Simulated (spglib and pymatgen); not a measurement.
Input:

```cif
data_HMn3Sn
_chemical_formula_sum 'Mn3 Sn1 H1'
_space_group_name_H-M_alt 'P 1'
_space_group_IT_number 1
_cell_length_a 4.00390
_cell_length_b 4.00390
_cell_length_c 4.00390
_cell_angle_alpha 90.000
_cell_angle_beta 90.000
_cell_angle_gamma 90.000
loop_
_space_group_symop_operation_xyz
  'x, y, z'
loop_
_atom_site_label
_atom_site_type_symbol
_atom_site_fract_x
_atom_site_fract_y
_atom_site_fract_z
_atom_site_occupancy
Mn1 Mn 0.50000 0.00000 0.00000 1
Mn2 Mn 0.00000 0.50000 0.00000 1
Mn3 Mn 0.00000 0.00000 0.50000 1
Sn1 Sn 0.50000 0.50000 0.50000 1
H1 H 0.00000 0.00000 0.00000 1
```

Problem. Reduce this cell to its standard setting and name the space group.

Solution. Cubic, point group m-3m, Pearson symbol cP5, anti-perovskite structure; the primitive cell holds 5 atoms. Sites, in one of the equivalent choices of origin:

Space group Pm-3m (No. 221); a = b = c = 4.004 Å, α = β = γ = 90.00°

```
atom  site  symmetry       x       y       z
----  ----  --------  ------  ------  ------
Mn      3d    4/mm.m  0.0000  0.0000  0.5000
Sn      1b      m-3m  0.5000  0.5000  0.5000
H       1a      m-3m  0.0000  0.0000  0.0000
```

Coordinates from mp-1210555 of the Materials Project (computed, not measured). Analysis: spglib and pymatgen, 0.01 Å.
